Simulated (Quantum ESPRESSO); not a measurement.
Input and output of a self-consistent single point for CsAu (Pm-3m, 2 atoms in the cell) (Quantum ESPRESSO).

Level of theory: PBEsol, PseudoDojo standard norm-conserving (PBESOL) pseudopotentials (plane waves; Quantum ESPRESSO).

The change in words: lattice scaled by 0.98. Reference geometry:
```yaml
crystal:
  lattice:
    - [4.18306, 0.00000, 0.00000]
    - [0.00000, 4.18306, 0.00000]
    - [0.00000, 0.00000, 4.18306]
  atoms:
    - { symbol: Cs, position: [0.00000, 0.00000, 0.00000] }
    - { symbol: Au, position: [0.50000, 0.50000, 0.50000] }
```

Reference input (self-consistent single point, DFT, PBEsol, plane waves, PseudoDojo standard norm-conserving (PBESOL) pseudopotentials): ecutwfc = 80 Ry; occupations = smearing; smearing = fd; degauss = 0.0036749 Ry; potentials = {Cs: Cs.upf, Au: Au.upf}; K_POINTS = automatic 6 6 6 0 0 0; conv_thr = 1e-10 Ry. This run's input differs from it in these lines:

```diff
@@ -10,3 +10,3 @@
     ibrav = 1
-    celldm(1) = 7.904837763
+    celldm(1) = 7.746741386
     nat = 2
```

Output, abridged:

```
     Self-consistent Calculation

     iteration #  1     ecut=    80.00 Ry     beta= 0.70

     Threshold (ethr) on eigenvalues was too large:
     Diagonalizing with lowered threshold

     total energy              =    -341.59352588 Ry
     estimated scf accuracy    <       0.04454546 Ry

     iteration #  2     ecut=    80.00 Ry     beta= 0.70

     total energy              =    -341.60187034 Ry
     estimated scf accuracy    <       0.03581939 Ry

     iteration #  3     ecut=    80.00 Ry     beta= 0.70

     total energy              =    -341.61059228 Ry
     estimated scf accuracy    <       0.00087335 Ry

   [... 4 blocks of this kind left out ...]

     iteration #  8     ecut=    80.00 Ry     beta= 0.70

     total energy              =    -341.61082161 Ry
     estimated scf accuracy    <          6.3E-10 Ry

     iteration #  9     ecut=    80.00 Ry     beta= 0.70
     End of self-consistent calculation

     the Fermi energy is     8.7523 ev

!    total energy              =    -341.61082161 Ry
     estimated scf accuracy    <          1.6E-11 Ry
     smearing contrib. (-TS)   =      -0.00000066 Ry
     internal energy E=F+TS    =    -341.61082095 Ry

     convergence has been achieved in   9 iterations

     Forces acting on atoms (cartesian axes, Ry/au):

     atom    1 type  1   force =     0.00000000    0.00000000    0.00000000
     atom    2 type  2   force =     0.00000000    0.00000000    0.00000000

     Total force =     0.000000     Total SCF correction =     0.000000

          total   stress  (Ry/bohr**3)                   (kbar)     P=        7.16
   0.00004868   0.00000000   0.00000000            7.16        0.00        0.00
   0.00000000   0.00004868   0.00000000            0.00        7.16        0.00
   0.00000000   0.00000000   0.00004868            0.00        0.00        7.16

   JOB DONE.
```

The run converged in 9 iterations. Against the reference run the free energy rises by 2.7 meV/atom, the pressure goes from -0.26 to 0.72 GPa and the gap on the mesh goes from 0.820 to 0.730 eV.

The starting cell comes from a database of computed structures (which also holds hypothetical and non-ambient phases and stackings), without a prior relaxation at this level. Its lattice was rescaled by a random factor within 2.5 % of one. For this run, on top of that: lattice scaled by 0.98. Spin-orbit coupling is off.

Cost on one core of a shared machine: roughly 30 s.
